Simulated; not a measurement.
Job for the program: R-CCSD(T)/cc-pV(T+d)Z on CH6O2Si (SMILES CO[SiH2]O), a point of a torsion scan. Files ending in .json are basis or fitting sets from the Basis Set Exchange.

Input for the program:
```yaml
crystal:
  periodic: [false, false, false]
  atoms:
    - {symbol: C, position_ang: [1.54597736, -0.21689727, 0.13290319]}
    - {symbol: O, position_ang: [0.69298575, 0.88197947, 0.02313589]}
    - {symbol: Si, position_ang: [-0.76452341, 1.00488947, -0.65265704]}
    - {symbol: O, position_ang: [-0.64633496, 0.60166042, -2.22826505]}
    - {symbol: H, position_ang: [2.08607645, -0.37119896, -0.80444402]}
    - {symbol: H, position_ang: [2.26499878, -0.00688564, 0.92726030]}
    - {symbol: H, position_ang: [0.99710887, -1.12837500, 0.37859503]}
    - {symbol: H, position_ang: [-1.74259323, 0.10767082, -0.03096709]}
    - {symbol: H, position_ang: [-1.01950584, 2.41953405, -0.45011146]}
    - {symbol: H, position_ang: [-1.39511329, 0.64771651, -2.81381124]}
basis:
  gaussian:
    orbitals: cc-pV_T+d_Z.json
magnetization: {spin_polarized: false}
correlation: {method: ccsd_t, electrons: outside_noble_gas}
scf: {lower_state_search: off}
```

Output:

```
WARN dft: RAYON_NUM_THREADS=1 ignored (pool sized by the plan → 1); use --threads N
Functional definition: HF
these checks for a lower state are left out or cut short: stability, starts, cluster_reference, orbital_swaps, neighbouring_geometries, increment
integrals: 0.98 GiB planned
1230 factors; integrals over basis functions are off by at most 1.1e-3 eV
mean field: 0.62 GiB planned
mean field evaluation 1: about -13062.8270 eV, gradient 4.5e1 eV
mean field evaluation 2: about -13063.0350 eV, gradient 4.5e1 eV
mean field evaluation 4: about -13066.8162 eV, gradient 3.4e0 eV
mean field evaluation 8: about -13066.8583 eV, gradient 1.7e-1 eV
mean field -13066.85843743 eV, -480.1981905409 hartree, gradient 1.1e-6 eV, S^2 0.000000; 0 other end points of the search recorded, 0 dependent functions left out
8 core orbitals not correlated
reference -13066.85843743 eV, -480.1981905409 hartree; 13, 13 occupied and 192, 192 virtual orbitals, 1230 factors
second order -21.16047233 eV of doubles, -0.00000000 eV of singles
coupled cluster: 1.43 GiB planned
cycle   1  -21.42456259 eV  change   -2.6e-1 eV  update   9.2e-2
cycle   2  -21.92401278 eV  change   -5.0e-1 eV  update   2.6e-2
cycle   3  -22.02928972 eV  change   -1.1e-1 eV  update   1.3e-2
cycle   4  -22.01675048 eV  change    1.3e-2 eV  update   2.6e-3
cycle   5  -22.01669781 eV  change    5.3e-5 eV  update   1.3e-3
cycle   6  -22.01736750 eV  change   -6.7e-4 eV  update   3.7e-4
cycle   7  -22.01718059 eV  change    1.9e-4 eV  update   1.6e-4
cycle   8  -22.01711618 eV  change    6.4e-5 eV  update   4.5e-5
cycle   9  -22.01712987 eV  change   -1.4e-5 eV  update   1.6e-5
perturbative correction -0.75115799 eV, -0.0276045468 hartree
Total energy: -13089.62672528 eV, -481.0349096865 hartree
Checks for a lower state left out: stability, starts, cluster_reference, orbital_swaps, neighbouring_geometries, increment
```

The calculation finished and met its thresholds.

Cost: very roughly 2.5 core-minutes.
